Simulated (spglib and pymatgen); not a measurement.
PbCN2: a form to analyse

Space group Pna2₁ (No. 33); a = 5.601 Å, b = 12.106 Å, c = 3.905 Å, α = β = γ = 90.00°

```
atom  site  symmetry       x       y       z
----  ----  --------  ------  ------  ------
Pb      4a         1  0.1131  0.1341  0.9944
C       4a         1  0.1206  0.3988  0.4625
N       4a         1  0.3264  0.4392  0.4590
N       4a         1  0.4238  0.1453  0.4692
```

**Question.** Which lines does a powder of this crystal give with neutron radiation (λ = 1.5401 Å)?

**Answer.** Simulated powder pattern, neutron, λ = 1.5401 Å (kinematic, ideal powder, no thermal factors, coherent scattering alone; the 30 strongest lines at most, above 1 %, up to 2θ = 90°):

```tsv
2θ (°)	d (Å)	I/Imax (%)	hkl
14.62	6.053	11	(020)
23.92	3.716	20	(011)
28.80	3.097	69	(111)
29.48	3.027	51	(040)
31.57	2.831	100	(121)
31.85	2.806	31	(031)
33.62	2.663	33	(140)
39.56	2.276	38	(201)
40.98	2.200	12	(141)
46.46	1.952	52	(002)
46.99	1.932	16	(151)
47.86	1.898	13	(160)
50.09	1.819	16	(241)
51.14	1.784	13	(320)
53.62	1.707	50	(161)
55.34	1.658	11	(251)
55.99	1.641	32	(042)
58.56	1.574	25	(142)
63.11	1.471	11	(270)
66.73	1.400	12	(400)
68.91	1.361	14	(162)
71.56	1.317	15	(322)
73.10	1.293	16	(361)
74.59	1.271	12	(440)
75.28	1.261	13	(113)
76.72	1.241	22	(123)
81.45	1.180	12	(203)
81.88	1.175	15	(272)
85.18	1.138	18	(402)
88.51	1.103	13	(461)
```

Structure: Materials Project mp-619032, relaxed with DFT. By spglib and pymatgen, symprec 0.01 Å.
